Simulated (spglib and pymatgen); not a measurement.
An unreduced description of a crystal follows.

```
CELL_PARAMETERS angstrom
     -3.27956     1.47675    11.28230
      2.07574    -6.78611     1.49162
      4.08343     2.65069    -5.37442
ATOMIC_POSITIONS crystal
  Ge 0.45830 0.71655 0.15180
  Ge 0.13812 0.39637 0.19126
  Ge 0.77848 0.39637 0.47198
  Ge 0.77848 0.71655 0.15180
  Ge 0.45830 0.07619 0.51144
  Ge 0.13812 0.07619 0.51144
  Ir 0.20830 0.64637 0.08162
  Ir 0.95830 0.14637 0.58162
  Ir 0.20830 0.89637 0.83162
  Ir 0.70830 0.14637 0.58162
  Ir 0.70830 0.89637 0.83162
  Ir 0.45830 0.39637 0.83162
  Ir 0.95830 0.64637 0.08162
  Tb 0.45830 0.39637 0.33162
  Tb 0.95830 0.89637 0.83162
  Tb 0.45830 0.89637 0.83162
  Tb 0.95830 0.39637 0.33162
```

Q: Find the space group, the conventional cell and the occupied Wyckoff positions.

A: Cubic, point group m-3m, Pearson symbol cI34; the primitive cell holds 17 atoms. Sites, in one of the equivalent choices of origin:

Space group Im-3m (No. 229); a = b = c = 8.373 Å, α = β = γ = 90.00°

| atom | site | symmetry | x | y | z |
|---|---|---|---|---|---|
| Tb | 8c | .-3m | 0.2500 | 0.2500 | 0.2500 |
| Ge | 12e | 4m.m | 0.0000 | 0.0000 | 0.3202 |
| Ir | 12d | -4m.2 | 0.0000 | 0.2500 | 0.5000 |
| Ir | 2a | m-3m | 0.0000 | 0.0000 | 0.0000 |

Structure: Materials Project mp-1188834, relaxed with DFT. Worked out with spglib and pymatgen to 0.01 Å.
